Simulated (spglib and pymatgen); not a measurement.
Space group Pm-3m (No. 221); a = b = c = 4.8703 Å, α = β = γ = 90.00°

| atom | site | symmetry | x | y | z |
|---|---|---|---|---|---|
| Dy | 3c | 4/mm.m | 0.0000 | 0.5000 | 0.5000 |
| Al | 1a | m-3m | 0.0000 | 0.0000 | 0.0000 |
| C | 1b | m-3m | 0.5000 | 0.5000 | 0.5000 |

Problem. Do the factor-group analysis of the Γ-point phonons.

Solution. Point group m-3m, 5 atoms in the primitive cell, 15 modes. Γ = 4T1u + T2u. Acoustic: T1u. IR active: 3T1u. Raman active: none. Silent: T2u. (Labels as in phonopy's character tables, standard setting.)

Problem. Can this crystal be polar, piezoelectric or chiral, and how many independent tensor components has it?

Solution. 
```
Item                                                                                    Value
------------------------  -------------------------------------------------------------------
Point group                                                                              m-3m
Centre of inversion                                                                       yes
Chiral (Sohncke) group                                                                     no
Spontaneous polarisation                                                            forbidden
Dielectric tensor                                       1 independent; non-zero ε11, ε22, ε33
Piezoelectric tensor                                                                 all zero
Elastic tensor            3 independent; non-zero C11, C12, C13, C22, C23, C33, C44, C55, C66
```

(Cartesian frame: a along x, b in the xy plane; Voigt indices.)

Structure: Materials Project mp-29676, relaxed with DFT. By spglib and pymatgen, symprec 0.01 Å.
